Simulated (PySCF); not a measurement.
Input file for PySCF: R-B3LYP/6-311+G** on C2H8BN (SMILES BN(C)C), a point of a torsion scan.

```python
from pyscf import gto, scf, dft, mp
from pyscf.data.elements import chemcore

mol = gto.M(
    atom='''
    B    -0.81016083    1.26614549    0.50557341
    N    -0.10951630    0.16116869    0.07471937
    C     1.32909487    0.03287614    0.16433572
    C    -0.71845552   -1.00627421   -0.52018619
    H    -1.97786576    1.27914216    0.40774223
    H    -0.22453597    2.17305054    0.96149131
    H     1.72835126   -0.43662457   -0.73879424
    H     1.60691042   -0.60310604    1.01338612
    H     1.78655181    1.00871747    0.29922557
    H    -1.79855678   -0.89108953   -0.53875249
    H    -0.36081452   -1.14785615   -1.54572964
    H    -0.46943045   -1.90592759    0.05284847
    ''',
    basis='6-311+g**',
    charge=0, spin=0, verbose=3, max_memory=1800)
mf = dft.RKS(mol, xc='b3lyp')
mf.conv_tol = 1e-8
mf.max_cycle = 100
mf.kernel()
if not mf.converged:
    mf = mf.newton().run(mf.mo_coeff, mf.mo_occ)
```

Program output:

```
converged SCF energy = -160.702735435458
```

The run converged.

Cost: about 40 core-seconds (a rough figure).
